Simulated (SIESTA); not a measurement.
SIESTA 5.4.2, DFT, PBE, numerical atomic orbitals DZP, PseudoDojo PBE standard norm-conserving (rewritten from UPF to PSML): diamond-structure Si, atoms displaced (Si96), 96 atoms. Basis and mesh were picked for this test and aren't claimed converged.

- cell = 16.29, 10.86, 10.86 Å; 90, 90, 90°
- distance to the nearest atom = 2.24 to 2.37 Å
- task = scf
- k mesh = 1×1×1
- PAO.BasisSize = DZP
- PAO.EnergyShift = 0.01 Ry
- MeshCutoff = 300 Ry
- ElectronicTemperature = 300 K
- MaxSCFIterations = 200
- SCF.Mixer.Method = Pulay
- SCF.Mixer.Weight = 0.25
- SCF.Mixer.History = 6
- SCF.DM.Tolerance = 0.0001
- SolutionMethod = diagon (default)
- Diag.Algorithm = Divide-and-Conquer (default)
- SCF.Mix = Hamiltonian (default)
- SCF.H.Tolerance = 0.001 eV (default)
- SCF.Mixer.Variant = stable (default)
- k-points = 1
- basis orbitals = 1248
- electrons = 384
- real-space mesh = 180×120×120

It runs on a single node (Intel Xeon 6 (Granite Rapids), 96 cores on 1 socket, 2 hardware threads a core, 3 L3 cache groups, 3 NUMA nodes).

Each time is the median wall time of two to five repeats, run one at a time on the otherwise empty machine; start-up is included. Unless noted, each process is bound to its own block of adjacent cores. The times hold for this build (conda-forge: Open MPI, OpenBLAS, ScaLAPACK, ELSI, no OpenMP). Scratch files lie in a memory file system.

Started as
```bash
OMP_NUM_THREADS=1 mpirun -np 48 siesta input.fdf
```
(48 ranks, Diag.ProcessorY = not set) it takes 6.9 s and 8 SCF iterations.

How long does it take after this change: Diag.ProcessorY = 1?

About 7.5 s (3 runs within 2 %): 1.1× as long. The largest move is in solving for the density matrix (compute_dm): 0.82 s to 1.3 s. Change in the result: energy equal as printed, forces (largest component) equal as printed, pressure equal as printed.
